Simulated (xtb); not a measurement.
xtb input:

```bash
xtb mol.xyz --gfn 1 --sp --chrg 0 --uhf 0
```
mol.xyz:
```
12

O      0.03473276     1.37121049    -0.15560271
C     -0.00200346     0.03729429     0.36420643
H      0.87645921     1.77193603     0.08647695
H      0.00910207     0.07921401     1.46234454
C     -1.31970711    -0.56309653    -0.08808575
C      1.19986002    -0.76878590    -0.10984398
H     -1.35501537    -0.61456154    -1.17813230
H      1.21076781    -0.82473828    -1.20020714
H     -2.15396266     0.04997558     0.25341600
H      2.13534819    -0.30892154     0.21970999
H     -1.44042888    -1.57076510     0.31269607
H      1.17097078    -1.78429425     0.29085725
```

Problem. What final total energy does it print?

Solution. -15.36445 Eh (GFN1-xTB).
